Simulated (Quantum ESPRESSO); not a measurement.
```
CELL_PARAMETERS angstrom
      3.79456     0.00000     0.00000
     -1.89728     3.28619     0.00000
      0.00000     0.00000     3.85157
ATOMIC_POSITIONS crystal
  H  0.33333 0.66667 0.00000
  Se 0.66667 0.33333 0.50000
  Y  0.00000 0.00000 0.00000
```

Cell and atoms were relaxed with PBEsol from Materials Project entry mp-28797, within its symmetry.

**Question.** What does norm-conserving PBE (stringent potentials; Quantum ESPRESSO, 104 Ry, scalar-relativistic) give for the electronic structure near the Fermi level?

**Answer.** The PBE gap is indirect, 1.50 eV, from A to Γ; the smallest direct gap is 1.89 eV. Spin-orbit splittings are left out.

The structure is a Materials Project entry; no match was found in the copy of COD used, and its stability was not checked.
